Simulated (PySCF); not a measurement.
Gas-phase reaction: 6 SiH3I → 3 I2 + 3 SiH4 + c-Si3H6

Energies from PySCF (xtb for GFN2), thermal terms from the rigid-rotor harmonic-oscillator model, ideal gas at 1 bar. † marks an energy on the PBE0/def2-TZVP geometry and frequencies; other levels use their own. All species are closed-shell singlets. B3LYP is the form with VWN-RPA correlation. I: scalar-relativistic def2 core potential, no spin-orbit coupling. c-Si3H6: computed as isolated molecules; such fragments, hydroxides, amides, oligomers or adducts are transient or little studied in the gas.

B3LYP/def2-TZVP† gives ΔH°(298 K) = 562 kJ.

Question: What do PBE0/def2-SVP†, ωB97M-V/def2-TZVP†, GFN2-xTB give?

Answer: PBE0/def2-SVP†: 584 kJ; ωB97M-V/def2-TZVP†: 615 kJ; GFN2-xTB: 817 kJ. For scale, ΔH°(298 K) is 562 kJ at this level, 615 kJ at ωB97M-V/def2-TZVP†, and runs from 522 to 817 kJ over the 18 levels computed.
